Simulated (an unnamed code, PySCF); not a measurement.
Mg(GeH3)(OSiH3) (GeH6MgOSi), SMILES [SiH3][O][Mg][GeH3].

Geometry optimised at B3LYP-D3(BJ)/def2-SVP. The structure was generated by enumeration; whether it is a known compound was not checked. The values are those of a single conformer.

Vertical ionisation energy (IE) and electron affinity (EA) in eV. Rows of orbital energies are one-electron estimates. Where ΔSCF, EOM or ADC give a negative EA the extra electron is unbound and the value depends on the basis.

```
level                                                                  IE    EA
-------------------------------------------------------------------  ----  ----
−ε(HOMO), −ε(LUMO), CAM-B3LYP/def2-TZVP (PySCF)                      8.72  0.54
−ε(HOMO), −ε(LUMO), PBE/def2-TZVP (PySCF)                            6.54  2.03
ΔSCF, PBE0/def2-SVPD (unnamed code), final states of multiplicity 2 and 2  9.39  0.11
ΔSCF, PBE/def2-SVPD (unnamed code), final states of multiplicity 2 and 2   8.96  0.24
```

Q: What vertical singlet–triplet gap does ΔSCF give with PBE0/def2-SVPD (unnamed code) and with PBE/def2-SVPD (unnamed code)? (Estimate from the structure and the level; the computed values follow.)

A: 4.59 and 4.27 eV (triplet above singlet where positive).
